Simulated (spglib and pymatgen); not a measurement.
# Ca11Ga7 in Fm-3m

Space group Fm-3m (No. 225); a = 16.040 Å, b = 16.040 Å, c = 16.040 Å, α = 90.00°, β = 90.00°, γ = 90.00°

```
atom  site  symmetry       x       y       z
----  ----  --------  ------  ------  ------
Ca      4a      m-3m  0.0000  0.0000  0.0000
Ca      4b      m-3m  0.5000  0.5000  0.5000
Ca     32f       .3m  0.1297  0.1297  0.1297
Ca     48i      m.m2  0.1679  0.1679  0.5000
Ga     24e      4m.m  0.0000  0.0000  0.2199
Ga     32f       .3m  0.3087  0.3087  0.3087
```

**Question.** Do the factor-group analysis of the Γ-point phonons.

**Answer.** Point group m-3m, 36 atoms in the primitive cell, 108 modes. Γ = 4A1g + A2g + 5Eg + 5T1g + 7T2g + 3A2u + 3Eu + 11T1u + 5T2u. Acoustic: T1u. IR active: 10T1u. Raman active: 4A1g + 5Eg + 7T2g. Silent: A2g + 5T1g + 3A2u + 3Eu + 5T2u. (Labels as in phonopy's character tables, standard setting.)

The structure is the DFT-relaxed one (GGA, GGA+U or r2SCAN) of Materials Project entry mp-30474. (spglib and pymatgen; tolerance 0.01 Å.)
